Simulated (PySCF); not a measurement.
NaH, SMILES [NaH]. Heavy atoms are numbered as in [NaH:1]. Hydrogens are named by the atom that carries them.

Geometry optimised at B3LYP-D3(BJ)/def2-TZVPD.

These are ωB97X/def2-TZVPD in PySCF values and carry that method's errors.

Mulliken values depend strongly on the basis, most of all with diffuse functions as here. ESP charges are fitted to the potential on shells at 1.4 to 2.0 van der Waals radii. Atomic charges (e), one atom of each kind:

```json
[
 {"atom": "Na1 (NaH)", "ESP fit": "0.64", "Mulliken": "0.38"},
 {"atom": "H on Na1", "ESP fit": "-0.64", "Mulliken": "-0.38"}
]
```
